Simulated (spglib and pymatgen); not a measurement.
Space group P2/c (No. 13); a = 8.670 Å, b = 4.956 Å, c = 6.986 Å, α = γ = 90.00°, β = 101.25°

```
atom  site  symmetry       x       y       z
----  ----  --------  ------  ------  ------
Rb      2f         2  0.5000  0.3895  0.2500
V       4g         1  0.1668  0.0034  0.3750
Cr      2c        -1  0.0000  0.5000  0.0000
O       2e         2  0.0000  0.7166  0.2500
O       4g         1  0.2010  0.3218  0.4784
O       4g         1  0.1107  0.1583  0.1114
O       4g         1  0.3427  0.1232  0.8798
```

Problem. Treat the ions as point charges Rb +1, V +5, Cr +3, O -2: what are the Madelung potentials and the lattice sum per formula unit?

Solution. Ewald energy -494.89 eV per RbV2CrO7 (-47750 kJ/mol). Potentials: Rb (2f) -17.04 V, V (4g) -48.59 V, Cr (2c) -28.57 V, O (2e) 34.21 V, O (4g at 0.201, 0.322, 0.478) 27.25 V, O (4g at 0.111, 0.158, 0.111) 34.91 V, O (4g at 0.343, 0.123, 0.880) 21.02 V (zero of potential: the cell average). This is the point-charge term alone, without repulsion, polarisation or covalency.

Structure: Materials Project mp-557660, relaxed with DFT. By spglib and pymatgen, symprec 0.01 Å.
